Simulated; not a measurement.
Species: sum formula HBOF, net charge 0, doublet state. It need not be the lowest isomer of its formula. SMILES: O[B]F
Structure (B3LYP-D3(BJ)/def2-TZVP minimum search):
```xyz
4

B     -0.2891     0.2478     0.3691
F     -0.9234    -0.5499    -0.4789
O      1.0299     0.4649     0.3508
H      1.5174    -0.0097    -0.3418
```
Charge 0, spin multiplicity 2.

Parts of the frozen-core correlation energy in cc-pVDZ (hartree). Frozen orbitals: 3; correlated occupied orbitals by spin: 9 and 8; virtual: 35 and 36. Open shells are spin-unrestricted. No spin-orbit coupling. No relativistic terms.

```csv
term,value
reference (HF),-199.62520
MP2 opposite-spin,-0.31486
MP2 same-spin,-0.11918
CCSD correlation,-0.44462
(T),-0.00935
CCSDT minus CCSD(T),-0.00054
T1 diagnostic,0.016
largest doubles amplitude,0.037
<S^2> of the reference,0.753
```
